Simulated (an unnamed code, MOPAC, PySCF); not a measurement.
Isomers of C6H4F2: 1 is Fc1cccc(F)c1, 2 is Fc1ccccc1F; one conformer of each (the lowest of an xTB search), B3LYP-D3(BJ)/def2-TZVP minima.
Isomer 1 (charge 0, multiplicity 1):
```xyz
12

F     -0.61724     2.62696    -0.04780
C     -0.29669     1.31845    -0.02383
C      1.03837     0.95495    -0.00153
C      1.35096    -0.39929     0.02304
C      0.35197    -1.36587     0.02524
C     -0.96618    -0.94519     0.00229
F     -1.94697    -1.86909     0.00407
C     -1.32438     0.39143    -0.02259
H      1.80324     1.71803    -0.00357
H      2.38809    -0.70582     0.04073
H      0.57877    -2.42206     0.04419
H     -2.35994     0.69751    -0.04025
```
Isomer 2 (charge 0, multiplicity 1):
```xyz
12

F      1.8234    -1.9714    -0.0095
C      0.8954    -1.0013    -0.0047
C     -0.4491    -1.3216     0.0002
C     -1.3919    -0.2991     0.0051
C     -0.9839     1.0290     0.0051
C      0.3704     1.3457     0.0001
C      1.3032     0.3258    -0.0048
F      2.6158     0.6075    -0.0096
H     -0.7378    -2.3637     0.0002
H     -2.4449    -0.5451     0.0090
H     -1.7171     1.8238     0.0089
H      0.7166     2.3702    -0.0001
```

No zero-point or thermal terms.

Rows in 3-21G, 6-31G* carry no dispersion term and start afresh at each structure (6-31G* with six Cartesian d functions). MP2/6-31G* freezes PySCF's default core. The state that AM1 reach isn't checked.

The values were computed with the unnamed code (Gaussian basis) for Hartree–Fock, density functionals and correlated methods; MOPAC for AM1 (differences of heats of formation); PySCF for 3-21G rows, 6-31G* rows, the dispersion terms. Each number belongs to the level named beside it.

```tsv
level	electronic energy of isomer 2 less that of isomer 1 (kcal/mol)
AM1	1.26
HF/cc-pVDZ	4.51
SVWN5/def2-TZVPP	3.92
PBE-D3(BJ)/def2-TZVPP	3.75
r2SCAN/def2-TZVPP	3.96
r2SCAN-D4/def2-TZVPP	3.95
B97M-V/def2-TZVPP	3.90
B3LYP/3-21G	4.02
MP2/6-31G*	___
```

Q: Some entries are withheld; supply them.

A: 
- MP2/6-31G*, electronic energy of isomer 2 less that of isomer 1 (kcal/mol): 4.21

The unnamed code is a first-principles code.
